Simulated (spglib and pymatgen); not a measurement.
Simulated powder pattern, Fe Kα, λ = 1.93735 Å (kinematic, ideal powder, no thermal factors, no anomalous dispersion; the 14 strongest lines at most, above 1 %, up to 2θ = 90°):

```tsv
2θ (°)	I/Imax (%)
46.75	19
46.97	35
47.69	9.3
48.22	8.3
50.28	66
51.81	27
51.90	100
54.48	87
55.25	23
65.89	6.6
66.83	12
75.57	9.0
85.73	15
86.45	25
```

Problem. To which candidate does the pattern belong?
(A) NbRh, Pmma (No. 51), a = 13.7348 Å, b = 2.8586 Å, c = 4.8399 Å, α = β = γ = 90.00°
(B) NbRh, Pmma (No. 51), a = 4.5789 Å, b = 2.8311 Å, c = 4.9173 Å, α = β = γ = 90.00°
(C) NbRh, P2/m (No. 10), a = 4.8892 Å, b = 2.8478 Å, c = 7.0513 Å, α = γ = 90.00°, β = 104.05°
(D) NbRh, P4/mmm (No. 123), a = b = 2.8567 Å, c = 3.8804 Å, α = β = γ = 90.00°

Solution. C, NbRh, P2/m (No. 10), a = 4.8892 Å, b = 2.8478 Å, c = 7.0513 Å, α = γ = 90.00°, β = 104.05°

Other candidates: NbRh, DFT-relaxed, Materials Project mp-1963; NbRh, DFT-relaxed, Materials Project mp-11515; NbRh, DFT-relaxed, Materials Project mp-1102348.

Structure: Materials Project mp-567345, relaxed with DFT. Worked out with spglib and pymatgen to 0.01 Å.
